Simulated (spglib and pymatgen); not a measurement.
Film: BaNd2NiO5, Immm (No. 71), a = 3.8641 Å, b = 5.9871 Å, c = 11.8107 Å, α = β = γ = 90.00°.

Substrate: InP, F-43m (No. 216), a = b = c = 5.9039 Å, α = β = γ = 90.00°; face (110).

Q: Find a small coincidence cell for low-index faces of BaNd2NiO5 on InP (110), and its misfit.

A: This is not unique; one that fits is lattice matching after Zur and McGill, cells up to 250 Å², about 3 % in length and 1 % in angle, strain as put on the film; geometry alone, chemistry at the interface ignored.

```csv
film face,film meshes,substrate meshes,area (Å²),side 1 (Å),side 2 (Å),angle (°),strain 1 (%),strain 2 (%)
(100),none,–,–,–,–,–,–,–
(010),none,–,–,–,–,–,–,–
(001),10,9,221.8,5.90,37.57,90.0,-1.4,-2.8
(110),none,–,–,–,–,–,–,–
```

InP: Coordinates from mp-20351 of the Materials Project (computed, not measured).

The structure is the DFT-relaxed one (GGA, GGA+U or r2SCAN) of Materials Project entry mp-18763. Worked out with spglib and pymatgen to 0.01 Å.
